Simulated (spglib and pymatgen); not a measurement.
Li2CO3 in P6₃/mcm

Space group P6₃/mcm (No. 193); a = b = 4.6535 Å, c = 5.3829 Å, α = β = 90.00°, γ = 120.00°

```json
[
 {"atom": "Li", "site": "4d", "symmetry": "3.2", "x": "0.3333", "y": "0.6667", "z": "0.0000"},
 {"atom": "C", "site": "2a", "symmetry": "-62m", "x": "0.0000", "y": "0.0000", "z": "0.2500"},
 {"atom": "O", "site": "6g", "symmetry": "m2m", "x": "0.2801", "y": "0.2801", "z": "0.7500"}
]
```

All C atoms are moved by 0.15 Å along [010], the rest is kept.

### Question
What space group results, and how do the sites split?

### Answer
Orthorhombic, point group mm2 (order 4, from 24), Pearson symbol oS24. Sites in one of the equivalent settings:

Space group Amm2 (No. 38); a = 5.3829 Å, b = 8.0600 Å, c = 4.6535 Å, α = β = γ = 90.00°

```tsv
atom	site	symmetry	x	y	z
Li	8f	1	0.2500	0.3333	0.0000
C	2b	mm2	0.5000	0.5000	0.5322
C	2a	mm2	0.0000	0.0000	0.0322
O	2a	mm2	0.0000	0.0000	0.2801
O	2b	mm2	0.5000	0.5000	0.2199
O	4e	m..	0.5000	0.1400	0.1400
O	4d	m..	0.0000	0.3600	0.3600
```

The structure is the DFT-relaxed one (GGA, GGA+U or r2SCAN) of Materials Project entry mp-556777. Worked out with spglib and pymatgen to 0.01 Å.
